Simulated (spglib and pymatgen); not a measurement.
**LaGePd: one structure**

The cell below is in an arbitrary setting: basis, origin, orientation and order of atoms are not standard.

```
CELL_PARAMETERS angstrom
      0.94133    -2.41254     5.13039
     -2.27991     2.34817     6.94531
    -10.52944     4.12595   -12.38667
ATOMIC_POSITIONS crystal
  Ge 0.52885 0.95414 0.35373
  Ge 0.52885 0.45414 0.85373
  Ge 0.52885 0.68265 0.40374
  Ge 0.52885 0.18265 0.90374
  La 0.52885 0.90464 0.99850
  La 0.52885 0.23215 0.25897
  La 0.52885 0.40464 0.49850
  La 0.52885 0.73215 0.75897
  Pd 0.52885 0.27215 0.64687
  Pd 0.52885 0.36464 0.11060
  Pd 0.52885 0.86464 0.61060
  Pd 0.52885 0.77215 0.14687
```

Problem. What is the symmetry of this crystal? Give space group, standard cell and sites.

Solution. Monoclinic, point group 2/m, Pearson symbol mS12; the primitive cell holds 6 atoms. Sites, in one of the equivalent choices of origin:

Space group C2/m (No. 12); a = 10.5468 Å, b = 4.5689 Å, c = 7.6747 Å, α = γ = 90.00°, β = 133.38°

```json
[
 {"atom": "La", "site": "4i", "symmetry": "m", "x": "0.0335", "y": "0.5000", "z": "0.2940"},
 {"atom": "Ge", "site": "4i", "symmetry": "m", "x": "0.1607", "y": "0.0000", "z": "0.1107"},
 {"atom": "Pd", "site": "4i", "symmetry": "m", "x": "0.1856", "y": "0.0000", "z": "0.7219"}
]
```

Structure: Materials Project mp-1222934, relaxed with DFT. (spglib and pymatgen; tolerance 0.01 Å.)
